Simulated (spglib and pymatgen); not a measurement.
**Mn$_{2}$P$_{12}$W structure problem**

This cell was written in a non-standard basis with a shifted origin.

```cif
data_Mn4P24W2
_chemical_formula_sum 'Mn4 P24 W2'
_space_group_name_H-M_alt 'P 1'
_space_group_IT_number 1
_cell_length_a 5.70919
_cell_length_b 8.47590
_cell_length_c 16.02355
_cell_angle_alpha 36.850
_cell_angle_beta 79.738
_cell_angle_gamma 70.319
loop_
_space_group_symop_operation_xyz
  'x, y, z'
loop_
_atom_site_label
_atom_site_type_symbol
_atom_site_fract_x
_atom_site_fract_y
_atom_site_fract_z
_atom_site_occupancy
Mn1 Mn 0.57065 0.70042 0.92397 1
Mn2 Mn 0.54985 0.88642 0.01597 1
Mn3 Mn 0.93165 0.38642 0.51597 1
Mn4 Mn 0.18885 0.20042 0.42397 1
P1 P 0.22945 0.55642 0.47397 1
P2 P 0.55775 0.48632 0.13347 1
P3 P 0.89105 0.03042 0.46597 1
P4 P 0.15605 0.82282 0.89497 1
P5 P 0.98115 0.00272 0.13687 1
P6 P 0.53835 0.74562 0.21137 1
P7 P 0.58215 0.84122 0.72857 1
P8 P 0.61045 0.26402 0.54497 1
P9 P 0.96445 0.76402 0.04497 1
P10 P 0.63805 0.80092 0.39627 1
P11 P 0.56275 0.10052 0.80647 1
P12 P 0.48245 0.78592 0.54367 1
P13 P 0.99645 0.53042 0.96597 1
P14 P 0.26315 0.50272 0.63687 1
P15 P 0.85735 0.08412 0.30307 1
P16 P 0.54865 0.30092 0.89627 1
P17 P 0.57185 0.28592 0.04367 1
P18 P 0.51005 0.32282 0.39497 1
P19 P 0.12405 0.05642 0.97397 1
P20 P 0.23195 0.34122 0.22857 1
P21 P 0.91415 0.60052 0.30647 1
P22 P 0.13935 0.58412 0.80307 1
P23 P 0.88855 0.24562 0.71137 1
P24 P 0.20635 0.98632 0.63347 1
W1 W 0.25565 0.04342 0.21997 1
W2 W 0.86485 0.54342 0.71997 1
```

### Question
Find the space group, the conventional cell and the occupied Wyckoff positions.

### Answer
Monoclinic, point group 2/m, Pearson symbol mS60; the primitive cell holds 30 atoms. Sites, in one of the equivalent choices of origin:

Space group C2/c (No. 15); a = 15.961 Å, b = 5.709 Å, c = 10.547 Å, α = γ = 90.00°, β = 115.96°

```
atom  site  symmetry       x       y       z
----  ----  --------  ------  ------  ------
Mn      8f         1  0.1805  0.1909  0.5460
P       8f         1  0.3468  0.3249  0.2586
P       8f         1  0.0331  0.0447  0.4263
P       8f         1  0.1165  0.4473  0.0040
P       8f         1  0.1782  0.1757  0.3365
P       8f         1  0.0619  0.3590  0.1669
P       8f         1  0.2272  0.1770  0.0750
W       4e         2  0.0000  0.6954  0.2500
```

Coordinates from mp-1193594 of the Materials Project (computed, not measured). Worked out with spglib and pymatgen to 0.01 Å.
